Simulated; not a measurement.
Geometry (Å), basis aug-cc-pV(D+d)Z:
```xyz
3

Al     0.00000     0.00000     0.00000
Cl     0.00000     0.00000    -2.00327
Cl     0.00000     0.00000     2.00327
```

Output of a run of the program:

```
Functional definition: HF
integrals: 0.11 GiB planned
942 factors; integrals over basis functions are off by at most 8.3e-4 eV
mean field: 0.34 GiB planned
mean field evaluation 1: about -31584.0155 eV, gradient 2.6e1 eV
mean field evaluation 2: about -31584.2198 eV, gradient 2.6e1 eV
mean field evaluation 4: about -31586.3047 eV, gradient 1.4e0 eV
mean field evaluation 8: about -31586.3305 eV, gradient 1.6e-4 eV
mean field evaluation 16: about -31586.0075 eV, gradient 1.5e0 eV
mean field -31586.33056273 eV, -1160.7762381966 hartree, gradient 8.9e-6 eV, S^2 0.000000; 0 other end points of the search recorded, 0 dependent functions left out
15 core orbitals not correlated
reference -31586.33056273 eV, -1160.7762381966 hartree; 8, 8 occupied and 73, 73 virtual orbitals, 942 factors
densities: 0.39 GiB planned
second order -9.07985645 eV of doubles, -0.00000000 eV of singles
coupled cluster: 0.28 GiB planned
cycle   1  -9.62548133 eV  change   -5.5e-1 eV  update   6.6e-2
cycle   2  -9.80372308 eV  change   -1.8e-1 eV  update   2.0e-2
cycle   3  -9.84839098 eV  change   -4.5e-2 eV  update   1.1e-2
cycle   4  -9.84595911 eV  change    2.4e-3 eV  update   2.5e-3
cycle   5  -9.84454922 eV  change    1.4e-3 eV  update   6.3e-4
cycle   6  -9.84436252 eV  change    1.9e-4 eV  update   1.8e-4
cycle   7  -9.84438750 eV  change   -2.5e-5 eV  update   3.8e-5
cycle   8  -9.84439420 eV  change   -6.7e-6 eV  update   1.1e-5
cycle   9  -9.84439198 eV  change    2.2e-6 eV  update   2.9e-6
perturbative correction -0.31535466 eV, -0.0115890699 hartree
the calculation of the forces begins
Total energy: -31596.49030937 eV, -1161.1496019991 hartree
Atom 0 at     0.000000     0.000000     0.000000 Å, force    -0.000000     0.000000     0.000000 eV/Å
Atom 1 at    -0.000000    -0.000000    -2.003271 Å, force    -0.000000    -0.000000    -0.536166 eV/Å
Atom 2 at     0.000000     0.000000     2.003271 Å, force     0.000000     0.000000     0.536166 eV/Å
Dipole moment:    -0.000000    -0.000000     0.000000 e Å
```

Write an input that produces this run.

Several could match; the one computed here: 
Input for the program:
```yaml
crystal:
  periodic: [false, false, false]
  atoms:
    - {symbol: Al, position_ang: [0.00000000, 0.00000000, 0.00000000]}
    - {symbol: Cl, position_ang: [-0.00000000, -0.00000000, -2.00327058]}
    - {symbol: Cl, position_ang: [0.00000000, 0.00000000, 2.00327058]}
basis:
  gaussian:
    orbitals: aug-cc-pV_D+d_Z.json
total_charge: 1
magnetization: {spin_polarized: false}
correlation: {method: ccsd_t, electrons: outside_noble_gas}
output: {forces: true}
```
A basis named .json is the Basis Set Exchange file of that set.
